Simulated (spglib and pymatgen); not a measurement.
## Rb2CO3 in P2₁/c

Space group P2₁/c (No. 14); a = 5.859 Å, b = 10.028 Å, c = 7.407 Å, α = γ = 90.00°, β = 98.43°

| atom | site | symmetry | x | y | z |
|---|---|---|---|---|---|
| Rb | 4e | 1 | 0.2624 | 0.2754 | 0.0251 |
| Rb | 4e | 1 | 0.2406 | 0.9178 | 0.1887 |
| C | 4e | 1 | 0.7513 | 0.0822 | 0.2392 |
| O | 4e | 1 | 0.0705 | 0.6533 | 0.2856 |
| O | 4e | 1 | 0.5877 | 0.1333 | 0.3173 |
| O | 4e | 1 | 0.2628 | 0.4594 | 0.3177 |

Problem. Expand the sites to the full conventional cell.

Solution. 24 atoms, in fractional coordinates:

```
atom       x       y       z
----  ------  ------  ------
Rb    0.2624  0.2246  0.5251
Rb    0.2624  0.2754  0.0251
Rb    0.7376  0.7246  0.9749
Rb    0.7376  0.7754  0.4749
Rb    0.2406  0.5822  0.6887
Rb    0.2406  0.9178  0.1887
Rb    0.7594  0.0822  0.8113
Rb    0.7594  0.4178  0.3113
C     0.2487  0.5822  0.2608
C     0.2487  0.9178  0.7608
C     0.7513  0.0822  0.2392
C     0.7513  0.4178  0.7392
O     0.0705  0.6533  0.2856
O     0.0705  0.8467  0.7856
O     0.9295  0.1533  0.2144
O     0.9295  0.3467  0.7144
O     0.4123  0.6333  0.1827
O     0.4123  0.8667  0.6827
O     0.5877  0.1333  0.3173
O     0.5877  0.3667  0.8173
O     0.2628  0.0406  0.8177
O     0.2628  0.4594  0.3177
O     0.7372  0.5406  0.6823
O     0.7372  0.9594  0.1823
```

The structure is the DFT-relaxed one (GGA, GGA+U or r2SCAN) of Materials Project entry mp-4138. Analysis: spglib and pymatgen, 0.01 Å.
